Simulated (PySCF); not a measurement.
Gas-phase reaction: GeF₄ + 2 Cl₂ ⇌ GeCl₄ + 2 F₂

Computed with PySCF (xtb for GFN2) and rigid-rotor harmonic-oscillator thermochemistry at 1 bar. † marks an energy on the PBE0/def2-TZVP geometry and frequencies; other levels use their own. CCSD(T) freezes the core. All species are closed-shell singlets. Ge: all electrons, no relativistic terms. CCSD(T) isn't extrapolated to the basis-set limit.

PBE/def2-TZVP† gives ΔH°(298 K) = 647 kJ.

**Question.** What do CCSD(T)/def2-SVP†, GFN2-xTB, M06-2X/def2-TZVP† give?

**Answer.** CCSD(T)/def2-SVP†: 630 kJ; GFN2-xTB: 505 kJ; M06-2X/def2-TZVP†: 746 kJ. For scale, ΔH°(298 K) is 647 kJ at this level, 683 kJ at ωB97M-V/def2-TZVP†, and runs from 505 to 775 kJ over the 20 levels computed.
